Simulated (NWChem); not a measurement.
C₂H₅FSi; SMILES C=C(F)[SiH3]

Computed with NWChem. Pople sets run with spherical d functions. Medium grid unless said otherwise, to which SCAN and Minnesota functionals are sensitive. Coordinates come from a PBE-D3(BJ)/def2-SVP optimisation.

For level B3LYP/6-31G*:

```yaml
highest occupied level (eV): -7.15
orbital gap (eV): 6.95
dipole (D): 1.21
```

**Question.** How do the values read with level M06-2X/6-31G* instead?

**Answer.** 
* **highest occupied level (eV)**: -8.70
* **orbital gap (eV)**: 9.61
* **dipole (D)**: 1.33
